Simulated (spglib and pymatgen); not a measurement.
Given:

```cif
data_Be4F16K8
_chemical_formula_sum 'K8 Be4 F16'
_space_group_name_H-M_alt 'P 1'
_space_group_IT_number 1
_cell_length_a 7.25839
_cell_length_b 5.62009
_cell_length_c 9.79937
_cell_angle_alpha 90.000
_cell_angle_beta 90.000
_cell_angle_gamma 90.000
loop_
_space_group_symop_operation_xyz
  'x, y, z'
loop_
_atom_site_label
_atom_site_type_symbol
_atom_site_fract_x
_atom_site_fract_y
_atom_site_fract_z
_atom_site_occupancy
K1 K 0.48852 0.25000 0.80911 1
K2 K 0.51148 0.75000 0.19089 1
K3 K 0.01148 0.75000 0.30911 1
K4 K 0.98852 0.25000 0.69089 1
K5 K 0.65628 0.25000 0.40963 1
K6 K 0.34372 0.75000 0.59037 1
K7 K 0.84372 0.75000 0.90963 1
K8 K 0.15628 0.25000 0.09037 1
Be1 Be 0.73263 0.25000 0.08182 1
Be2 Be 0.26737 0.75000 0.91818 1
Be3 Be 0.76737 0.75000 0.58182 1
Be4 Be 0.23263 0.25000 0.41818 1
F1 F 0.80747 0.47493 0.15484 1
F2 F 0.19253 0.52507 0.84516 1
F3 F 0.69253 0.52507 0.65484 1
F4 F 0.30747 0.47493 0.34516 1
F5 F 0.30747 0.02507 0.34516 1
F6 F 0.69253 0.97493 0.65484 1
F7 F 0.19253 0.97493 0.84516 1
F8 F 0.80747 0.02507 0.15484 1
F9 F 0.01987 0.25000 0.41622 1
F10 F 0.98013 0.75000 0.58378 1
F11 F 0.48013 0.75000 0.91622 1
F12 F 0.51987 0.25000 0.08378 1
F13 F 0.31205 0.25000 0.56653 1
F14 F 0.68795 0.75000 0.43347 1
F15 F 0.18795 0.75000 0.06653 1
F16 F 0.81205 0.25000 0.93347 1
```

What is the symmetry of this crystal? Give space group, standard cell and sites.

Orthorhombic, point group mmm, Pearson symbol oP28; the primitive cell holds 28 atoms. Sites, in one of the equivalent choices of origin:

Space group Pnma (No. 62); a = 7.258 Å, b = 5.620 Å, c = 9.799 Å, α = β = γ = 90.00°

```tsv
atom	site	symmetry	x	y	z
K	4c	.m.	0.0115	0.7500	0.3091
K	4c	.m.	0.1563	0.2500	0.0904
Be	4c	.m.	0.2326	0.2500	0.4182
F	8d	1	0.3075	0.0251	0.3452
F	4c	.m.	0.0199	0.2500	0.4162
F	4c	.m.	0.1880	0.7500	0.0665
```

Coordinates from mp-5185 of the Materials Project (computed, not measured). Worked out with spglib and pymatgen to 0.01 Å.
